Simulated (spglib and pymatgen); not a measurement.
A powder of Ag₃(PO₄)₂ is trigonal.

Simulated powder pattern, Cu Kα, λ = 1.54184 Å (kinematic, ideal powder, no thermal factors, no anomalous dispersion; the 18 strongest lines at most, above 1 %, up to 2θ = 90°):

| 2θ (°) | I/Imax (%) |
|---|---|
| 15.55 | 36 |
| 23.20 | 100 |
| 24.03 | 36 |
| 31.39 | 10 |
| 33.65 | 81 |
| 35.01 | 8.7 |
| 36.71 | 40 |
| 39.40 | 32 |
| 40.77 | 21 |
| 47.88 | 16 |
| 48.91 | 12 |
| 53.86 | 10.0 |
| 55.07 | 26 |
| 55.21 | 11 |
| 56.02 | 11 |
| 61.44 | 10.0 |
| 63.31 | 14 |
| 82.78 | 8.4 |

Q: Assign Miller indices and find the cell.

A: Centring R, a = b = 7.667 Å, c = 11.112 Å, α = β = 90.00°, γ = 120.00°. Lines: 15.55° (1 0 -1 1), 23.20° (1 1 -2 0), 24.03° (0003), 31.39° (2 0 -2 2), 33.65° (2 -1 -1 3)+(1 1 -2 3), 35.01° (1 0 -1 4), 36.71° (2 1 -3 1)+(3 -1 -2 1), 39.40° (3 -2 -1 2)+(1 2 -3 2), 40.77° (3 0 -3 0), 47.88° (3 0 -3 3)+(0 3 -3 3), 48.91° (2 1 -3 4)+(3 -1 -2 4), 53.86° (4 -2 -2 3)+(2 2 -4 3), 55.07° (1 1 -2 6)+(2 -1 -1 6), 55.21° (3 -2 -1 5)+(1 2 -3 5), 56.02° (4 0 -4 1), 61.44° (3 2 -5 1)+(5 -2 -3 1), 63.31° (2 3 -5 2)+(5 -3 -2 2), 82.78° (6 -5 -1 2)+(1 5 -6 2). The structure behind the pattern has space group R3, hexagonal axes (No. 146); the lines alone need not fix it.

Coordinates from mp-36383 of the Materials Project (computed, not measured). (spglib and pymatgen; tolerance 0.01 Å.)
